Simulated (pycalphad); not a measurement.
CALPHAD calculation (pycalphad, COST 507 light-alloy database (1999)), 1 atm. The data set is of 1999 and partly superseded. Phase fractions are per mole of atoms.

Task: Give the equilibrium state of Al-8.7Ti (at.%) at 1075 K.

Result: 
```
T = 1075.00 K, P = 101325 Pa, N = 1 mol of atoms
G = -57129 J/mol, H = 17300 J/mol, S = 69.24 J/(mol K)  (SER reference)
chemical potentials (J/mol): Al -48312, Ti -149661
phase             fraction      x(Al)      x(Ti)
LIQUID              0.6603     0.9969     0.0031
AL3M_D022           0.3397     0.7500     0.2500
```

Task: Give the equilibrium state of Al-8.7Ti (at.%) at 575 K.

Result: fcc, fraction 0.653, with 0.04 Ti at.%; AL3M_D022, fraction 0.347, with 25.0 Ti at.%.

Database names, with the compositions (at.%) that they take in these runs: AL3M_D022: Al 75 Ti 25.
